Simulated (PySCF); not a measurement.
Gas-phase reaction: 2 WOCl4 + 2 Cl2 = 2 WCl6 + O2

Computed with PySCF and rigid-rotor harmonic-oscillator thermochemistry at 1 bar. † marks an energy on the PBE0/def2-TZVP geometry and frequencies. MP2 freezes the core. Open shells (unrestricted): O2 (multiplicity 3); the rest are closed-shell singlets. W: scalar-relativistic def2 core potential, no spin-orbit coupling. MP2 isn't extrapolated to the basis-set limit; its ΔH°(298 K) is 177.7 kJ in def2-SVP and 240.5 kJ in def2-TZVPP. The harmonic model lacks anharmonicity and excited electronic states, which grow with temperature; levels with a mode under 35 cm⁻¹ are left out. Soft modes under 120 cm⁻¹ make the harmonic entropy rough for WOCl4, WCl6.

ΔH° and ΔS° at 298 K: HF/def2-TZVP† 227 kJ, -180 J/K; M06-2X/def2-TZVP† 243 kJ, -180 J/K; MP2/def2-SVP† 178 kJ, -180 J/K.

**Question.** With the heat capacities included, give log10 K (1 bar) at 1000, 1400, 1600, 1800, 2500 K from HF/def2-TZVP†, M06-2X/def2-TZVP†, MP2/def2-SVP†.

**Answer.** 
```tsv
T (K)	HF/def2-TZVP†	M06-2X/def2-TZVP†	MP2/def2-SVP†
1000	-20.8	-21.6	-18.2
1400	-17.2	-17.8	-15.4
1600	-16.1	-16.6	-14.5
1800	-15.2	-15.7	-13.8
2500	-13.1	-13.5	-12.1
```
